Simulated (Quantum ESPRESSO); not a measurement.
Output of a Quantum ESPRESSO run (abridged):

```
     file Mg.pbe-n-kjpaw_psl.0.3.0.UPF: wavefunction(s)  3S renormalized

     Message from routine setup:
     using ibrav=0 with symmetry is DISCOURAGED, use correct ibrav instead
     G-vector sticks info
     --------------------
     sticks:   dense  smooth     PW     G-vecs:    dense   smooth      PW
     Sum        3935    1963    565               178171    62939    9651

     bravais-lattice index     =            0
     lattice parameter (alat)  =       8.9072  a.u.
     unit-cell volume          =    1003.6187 (a.u.)^3
     number of atoms/cell      =            8
     number of atomic types    =            3
     number of electrons       =        44.00
     number of Kohn-Sham states=           26
     kinetic-energy cutoff     =      60.0000  Ry
     charge density cutoff     =     480.0000  Ry
     scf convergence threshold =      1.0E-10
     mixing beta               =       0.3000
     number of iterations used =            8  plain     mixing
     Exchange-correlation= PBESOL
                           (   1   4  10   8   0   0   0)

     crystal axes: (cart. coord. in units of alat)
               a(1) = (   1.000000   0.000000   0.000000 )
               a(2) = (   0.000000   0.622805   1.140158 )
               a(3) = (   0.000000  -0.622805   1.140158 )

     reciprocal axes: (cart. coord. in units 2 pi/alat)
               b(1) = (  1.000000  0.000000 -0.000000 )
               b(2) = ( -0.000000  0.802819  0.438536 )
               b(3) = (  0.000000 -0.802819  0.438536 )

     ./Mg.pbe-n-kjpaw_psl.0.3.0.UPF
     Pseudo is Projector augmented-wave + core cor, Zval =  2.0
     Shape of augmentation charge: PSQ
     Using radial grid of 1129 points,  4 beta functions with:
     Q(r) pseudized with 0 coefficients

     ./ni_pbe_v1.4.uspp.F.UPF
     Pseudo is Ultrasoft + core correction, Zval = 18.0
     Using radial grid of  865 points,  6 beta functions with:
   [... lines left out ...]
         1        Mg     tau(   1) = (   0.0000000   0.2974642   1.3335055  )
         2        Mg     tau(   2) = (   0.0000000  -0.2974642   1.3335055  )
         3        Mg     tau(   3) = (   0.0000000   0.0000000   0.7491063  )
         4        Mg     tau(   4) = (   0.5000000   0.3212679   0.9598759  )
         5        Mg     tau(   5) = (   0.5000000  -0.3212679   0.9598759  )
         6        Mg     tau(   6) = (   0.5000000   0.0000000   0.3866502  )
         7        Ni     tau(   7) = (   0.0000000   0.0000000   1.8316860  )
         8        Mo     tau(   8) = (   0.5000000   0.0000000   1.5670554  )

     number of k points=    27  Fermi-Dirac smearing, width (Ry)=  0.0037
                       cart. coord. in units 2pi/alat
        k(    1) = (   0.0000000   0.0000000   0.0000000), wk =   0.0080000
        k(    2) = (   0.0000000  -0.1605638   0.0877072), wk =   0.0320000
        k(    3) = (   0.0000000  -0.3211277   0.1754143), wk =   0.0320000
   [... 24 lines left out ...]

     Dense  grid:   178171 G-vectors     FFT dimensions: (  64,  81,  81)

     Smooth grid:    62939 G-vectors     FFT dimensions: (  45,  60,  60)

     Initial potential from superposition of free atoms

     starting charge      41.9935, renormalised to      44.0000
     Self-consistent Calculation

     iteration #  1     ecut=    60.00 Ry     beta= 0.30
     Davidson diagonalization with overlap
     ethr =  1.00E-02,  avg # of iterations =  3.6

     total energy              =    -660.95787920 Ry
     estimated scf accuracy    <      37.11971602 Ry

     total magnetization       =     0.62 Bohr mag/cell
     absolute magnetization    =     0.96 Bohr mag/cell

     iteration #  2     ecut=    60.00 Ry     beta= 0.30
     Davidson diagonalization with overlap
     ethr =  1.00E-02,  avg # of iterations =  3.4

     total energy              =    -676.79083847 Ry
     estimated scf accuracy    <      36.53467296 Ry

     total magnetization       =     0.62 Bohr mag/cell
     absolute magnetization    =     0.75 Bohr mag/cell

     iteration #  3     ecut=    60.00 Ry     beta= 0.30
     Davidson diagonalization with overlap
     ethr =  1.00E-02,  avg # of iterations =  2.2

     total energy              =    -676.16658000 Ry
     estimated scf accuracy    <      10.12727098 Ry

   [... lines left out ...]

     iteration # 30     ecut=    60.00 Ry     beta= 0.30
     Davidson diagonalization with overlap
     ethr =  3.02E-12,  avg # of iterations =  6.6

     total energy              =    -676.31801455 Ry
     estimated scf accuracy    <          1.2E-09 Ry

     total magnetization       =    -0.00 Bohr mag/cell
     absolute magnetization    =     0.00 Bohr mag/cell

     iteration # 31     ecut=    60.00 Ry     beta= 0.30
     Davidson diagonalization with overlap
     ethr =  2.70E-12,  avg # of iterations =  7.0

     Magnetic moment per site  (integrated on atomic sphere of radius R)
     atom   1 (R=0.239)  charge=  0.7469  magn= -0.0000
     atom   2 (R=0.239)  charge=  0.7469  magn= -0.0000
     atom   3 (R=0.239)  charge=  0.6839  magn= -0.0000
     atom   4 (R=0.239)  charge=  0.7204  magn= -0.0000
     atom   5 (R=0.239)  charge=  0.7204  magn= -0.0000
     atom   6 (R=0.239)  charge=  0.7751  magn= -0.0000
     atom   7 (R=0.233)  charge= 16.9045  magn=  0.0004
     atom   8 (R=0.233)  charge= 11.3976  magn=  0.0007
     End of self-consistent calculation

 ------ SPIN UP ------------

          k = 0.0000 0.0000 0.0000 (  7845 PWs)   bands (ev):

   -96.0719 -56.6174 -56.5106 -56.3444 -53.8516 -27.9297 -27.8395 -27.8296
    -0.5815   3.6996   3.8014   4.2428   4.2794   4.5254   4.8267   4.8444
     5.0711   5.4685   5.7732   5.8203   5.9211   6.0125   6.6466   6.7148
     7.4887   7.8806

          k = 0.0000-0.1606 0.0877 (  7847 PWs)   bands (ev):

   -96.0719 -56.6174 -56.5106 -56.3444 -53.8516 -27.9297 -27.8395 -27.8297
    -0.3449   2.8420   3.4410   3.7059   4.4347   4.7120   4.8272   5.0754
     5.2330   5.5193   5.8065   5.8595   6.1925   6.2595   6.7286   7.3242
     7.7595   8.1872

   [... 25 blocks of this kind left out ...]

 ------ SPIN DOWN ----------

          k = 0.0000 0.0000 0.0000 (  7845 PWs)   bands (ev):

   -96.0714 -56.6168 -56.5102 -56.3438 -53.8512 -27.9290 -27.8391 -27.8289
    -0.5815   3.6998   3.8016   4.2429   4.2794   4.5256   4.8273   4.8445
     5.0715   5.4686   5.7732   5.8206   5.9214   6.0128   6.6474   6.7149
     7.4891   7.8809

          k = 0.0000-0.1606 0.0877 (  7847 PWs)   bands (ev):

   -96.0714 -56.6168 -56.5102 -56.3438 -53.8511 -27.9290 -27.8391 -27.8291
    -0.3449   2.8420   3.4411   3.7060   4.4349   4.7126   4.8275   5.0757
     5.2332   5.5195   5.8068   5.8598   6.1928   6.2597   6.7293   7.3244
     7.7597   8.1874

   [... 25 blocks of this kind left out ...]

     the Fermi energy is     6.7435 ev

!    total energy              =    -676.31801464 Ry
     estimated scf accuracy    <          4.1E-11 Ry
     smearing contrib. (-TS)   =      -0.00288468 Ry
     internal energy E=F+TS    =    -676.31512996 Ry

     The total energy is F=E-TS. E is the sum of the following terms:
     one-electron contribution =    -493.14406483 Ry
     hartree contribution      =     257.83277674 Ry
     xc contribution           =     -60.21859539 Ry
     ewald contribution        =    -198.02261183 Ry
     one-center paw contrib.   =    -182.76263465 Ry

     total magnetization       =     0.00 Bohr mag/cell
     absolute magnetization    =     0.00 Bohr mag/cell

     convergence has been achieved in  31 iterations

     Forces acting on atoms (cartesian axes, Ry/au):

     atom    1 type  1   force =     0.00000000   -0.00314455    0.00202871
     atom    2 type  1   force =     0.00000000    0.00314455    0.00202871
     atom    3 type  1   force =     0.00000000   -0.00000000   -0.00294065
     atom    4 type  1   force =     0.00000000   -0.00003989   -0.00048917
     atom    5 type  1   force =     0.00000000    0.00003989   -0.00048917
     atom    6 type  1   force =     0.00000000    0.00000000    0.00125430
     atom    7 type  2   force =     0.00000000    0.00000000   -0.00306515
     atom    8 type  3   force =     0.00000000    0.00000000    0.00167243

     Total force =     0.007135     Total SCF correction =     0.000006

          total   stress  (Ry/bohr**3)                   (kbar)     P=      -13.56
  -0.00011359   0.00000000   0.00000000          -16.71        0.00        0.00
   0.00000000  -0.00009317   0.00000000            0.00      -13.71        0.00
   0.00000000   0.00000000  -0.00006980            0.00        0.00      -10.27

   JOB DONE.
```

Task: Reconstruct the input of this run.

Result: Other spellings and defaults could give the same log, and not every line can be read from it. The input that was run (DFT, PBEsol, plane waves, SSSP 1.1.2 efficiency (PBE) pseudopotentials):

```fortran
&CONTROL
  calculation = 'scf'
  prefix = 'scf'
  outdir = './out'
  pseudo_dir = './'
  tprnfor = .true.
  tstress = .true.
/
&SYSTEM
  ibrav = 0
  nat = 8
  ntyp = 3
  ecutwfc = 60
  ecutrho = 480
  occupations = 'smearing'
  smearing = 'fd'
  degauss = 0.0036749
  nspin = 2
  starting_magnetization(3) = 0.143
  input_dft = 'pbesol'
/
&ELECTRONS
  conv_thr = 1.0d-10
  mixing_beta = 0.3
/
ATOMIC_SPECIES
Mg    24.3050  Mg.pbe-n-kjpaw_psl.0.3.0.UPF
Ni    58.6934  ni_pbe_v1.4.uspp.F.UPF
Mo    95.9500  Mo_ONCV_PBE-1.0.oncvpsp.upf
CELL_PARAMETERS {bohr}
   8.907186294     0.000000000     0.000000000
   0.000000000     5.547442217    10.155596064
   0.000000000    -5.547442217    10.155596064
ATOMIC_POSITIONS {alat}
Mg    0.000000000    0.297464234    1.333505515
Mg    0.000000000   -0.297464234    1.333505515
Mg    0.000000000    0.000000000    0.749106340
Mg    0.500000000    0.321267850    0.959875872
Mg    0.500000000   -0.321267850    0.959875872
Mg    0.500000000    0.000000000    0.386650242
Ni    0.000000000    0.000000000    1.831685972
Mo    0.500000000    0.000000000    1.567055396
K_POINTS {automatic}
5 5 5  0 0 0
```

The starting cell comes from a database of computed structures (which also holds hypothetical and non-ambient phases and stackings), without a prior relaxation at this level. The starting moments vanished: the run ended non-magnetic, which need not be the lowest state.
